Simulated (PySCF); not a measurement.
Z-matrix (Å, degrees):
```
Zr
N 1 2.0169
C 2 1.4504 1 130.52
H 3 1.1085 2 110.52 1 -1.38
H 3 1.1156 4 107.90 2 -122.14
H 3 1.1156 4 107.96 5 -115.72
C 2 1.4544 3 114.71 4 -179.82
H 7 1.1137 2 110.76 3 179.24
H 7 1.1152 8 106.84 2 122.16
H 7 1.1160 8 107.31 9 115.56
N 1 2.0190 2 104.60 3 111.96
C 11 1.4467 1 133.31 2 2.68
H 12 1.1078 11 110.62 1 -0.86
H 12 1.1161 13 107.73 11 122.13
H 12 1.1164 13 108.06 14 115.36
C 11 1.4546 12 114.27 13 -179.53
H 16 1.1147 11 110.87 12 179.99
H 16 1.1153 17 106.73 11 -122.13
H 16 1.1155 17 106.78 18 -115.67
Br 1 2.5441 2 111.30 3 -5.11
Br 1 2.5548 2 110.84 3 -133.80
```
Charge 0, spin multiplicity 1.

### Question
Predict the dipole moment, HOMO–LUMO gap, charge on the central atom (Mulliken), LUMO, total energy and HOMO from TPSSh-D3(BJ)/def2-TZVP // PBE-D3(BJ)/def2-SVP (PySCF).

### Answer

The dipole moment comes out as 0.861 e·Å. The HOMO–LUMO gap comes out as 4.35 eV and the charge on the central atom (Mulliken) is 1.22 e. The LUMO comes out as -1.84 eV. The total energy is -5464.7171 Ha. The HOMO is -6.19 eV.
